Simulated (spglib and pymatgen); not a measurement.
## Sr5Sb3 structure problem

Sr5Sb3: orthorhombic, a = 13.4166 Å, b = 10.0938 Å, c = 8.8039 Å, α = 90.00°, β = 90.00°, γ = 90.00°.

**Question.** Compute d for (221) and (1 2 -2) and their interplanar angle.

**Answer.** d(221) = 3.667 Å, d(1 2 -2) = 3.220 Å, angle between normals 73.1°; both lie in the zone [-6 5 2].

**Question.** Compute d for (1 -2 3) and (-2 3 2) and their interplanar angle.

**Answer.** d(1 -2 3) = 2.493 Å, d(-2 3 2) = 2.483 Å, angle between normals 87.4°; both lie in the zone [-13 -8 -1].

**Question.** Compute d for (3 -1 1) and (103) and their interplanar angle.

**Answer.** d(3 -1 1) = 3.708 Å, d(103) = 2.867 Å, angle between normals 53.9°; both lie in the zone [-3 -8 1].

Structure: Materials Project mp-17739, relaxed with DFT. By spglib and pymatgen, symprec 0.01 Å.
